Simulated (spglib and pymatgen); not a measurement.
# TmZnRh structure problem

An unreduced description of a crystal follows.

```cif
data_Rh4Tm4Zn4
_chemical_formula_sum 'Rh4 Tm4 Zn4'
_space_group_name_H-M_alt 'P 1'
_space_group_IT_number 1
_cell_length_a 11.23831
_cell_length_b 8.93363
_cell_length_c 8.00524
_cell_angle_alpha 26.353
_cell_angle_beta 44.576
_cell_angle_gamma 37.352
loop_
_space_group_symop_operation_xyz
  'x, y, z'
loop_
_atom_site_label
_atom_site_type_symbol
_atom_site_fract_x
_atom_site_fract_y
_atom_site_fract_z
_atom_site_occupancy
Rh1 Rh 0.51908 0.72031 0.00096 1
Rh2 Rh 0.01908 0.22031 0.24994 1
Rh3 Rh 0.02646 0.71293 0.24994 1
Rh4 Rh 0.52646 0.21293 0.00096 1
Tm1 Tm 0.23285 0.00654 0.55794 1
Tm2 Tm 0.81269 0.92670 0.55794 1
Tm3 Tm 0.31269 0.42670 0.69296 1
Tm4 Tm 0.73285 0.50654 0.69296 1
Zn1 Zn 0.40823 0.33116 0.31293 1
Zn2 Zn 0.63731 0.60208 0.31293 1
Zn3 Zn 0.90823 0.83116 0.93797 1
Zn4 Zn 0.13731 0.10208 0.93797 1
```

Question: What is the symmetry of this crystal? Give space group, standard cell and sites.

Answer: Orthorhombic, point group mmm, Pearson symbol oP12; the primitive cell holds 12 atoms. Sites, in one of the equivalent choices of origin:

Space group Pnma (No. 62); a = 6.818 Å, b = 3.966 Å, c = 8.005 Å, α = β = γ = 90.00°

```
atom  site  symmetry       x       y       z
----  ----  --------  ------  ------  ------
Tm      4c       .m.  0.0399  0.2500  0.6825
Zn      4c       .m.  0.1355  0.2500  0.0625
Rh      4c       .m.  0.2537  0.2500  0.3745
```

The structure is the DFT-relaxed one (GGA, GGA+U or r2SCAN) of Materials Project entry mp-1207955. Worked out with spglib and pymatgen to 0.01 Å.
